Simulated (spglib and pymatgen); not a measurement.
Space group P-62m (No. 189); a = b = 7.5777 Å, c = 3.9445 Å, α = β = 90.00°, γ = 120.00°

| atom | site | symmetry | x | y | z |
|---|---|---|---|---|---|
| Er | 3f | m2m | 0.0000 | 0.6013 | 0.0000 |
| Bi | 3g | m2m | 0.7330 | 0.7330 | 0.5000 |
| Rh | 2d | -6.. | 0.3333 | 0.6667 | 0.5000 |
| Rh | 1a | -62m | 0.0000 | 0.0000 | 0.0000 |

All Rh atoms are moved by 0.15 Å along [100], the rest is kept.

Which space group has the crystal after this change?

Orthorhombic, point group mm2 (order 4, from 12), Pearson symbol oS18. Sites in one of the equivalent settings:

Space group Amm2 (No. 38); a = 3.9445 Å, b = 13.1250 Å, c = 7.5777 Å, α = 90.00°, β = 90.00°, γ = 90.00°

```tsv
atom	site	symmetry	x	y	z
Er	2a	mm2	0.0000	0.0000	0.6013
Er	4d	m..	0.0000	0.1994	0.1994
Bi	2b	mm2	0.5000	0.5000	0.7670
Bi	4e	m..	0.5000	0.3665	0.3665
Rh	4e	m..	0.5000	0.3333	0.0198
Rh	2a	mm2	0.0000	0.0000	0.0198
```

Structure: Materials Project mp-1205914, relaxed with DFT. Analysis: spglib and pymatgen, 0.01 Å.
